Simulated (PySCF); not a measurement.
HNa, singlet, geometry from GFN2-xTB (such geometries of metal compounds can be far from the true shape). Base run: PySCF with CAMB3LYP/pcseg-1.

Here is a job for PySCF.
```python
from pyscf import gto, scf, dft

mol = gto.M(
    atom='''
Na   -0.000000   -0.000000   -0.130348
H     0.000000    0.000000    1.433828
''',
    basis='pcseg-1',
    charge=0,
    spin=0,
    verbose=3,
)

mf = dft.RKS(mol)
mf.xc = 'camb3lyp'
mf.kernel()
mf.analyze()
```

Each row names what was changed in the base input (with any setting that the change needs).

```
change                                           ΔE vs base (mEh)  fitting functions  dipole (D)                outcome
-----------------------------------------------  ----------------  -----------------  ----------  ---------------------
base                                                        0.000                  -        5.51              converged
auxbasis = even-tempered beta=2.0                           0.012                139        5.51              converged
auxbasis = default (with mf = mf.density_fit())             0.012                139        5.51              converged
auxbasis = def2-svp-ri                                     41.578                 65        5.50              converged
auxbasis = def2-universal-jkfit                            -0.030                130        5.51              converged
only_dfj = on; auxbasis = def2-universal-jfit              -0.017                 67        5.51              converged
auxbasis = cc-pvtz-ri                                      -1.024                152        5.51              converged
auxbasis = def2-universal-jfit                             44.952                 67        5.50              converged
auxbasis = cc-pvqz-jkfit                                        -                  -           -  stopped with an error
auxbasis = even-tempered beta=1.6                           0.012                208        5.51              converged
```

A fitting set is made for a task (jfit for Coulomb, jkfit for Coulomb and exchange, ri for correlation) and for a family of orbital bases.

- auxbasis = cc-pvqz-jkfit: ended with `pyscf.lib.exceptions.BasisNotFoundError: Basis set not found for Na in cc-pvqz-jkfit`
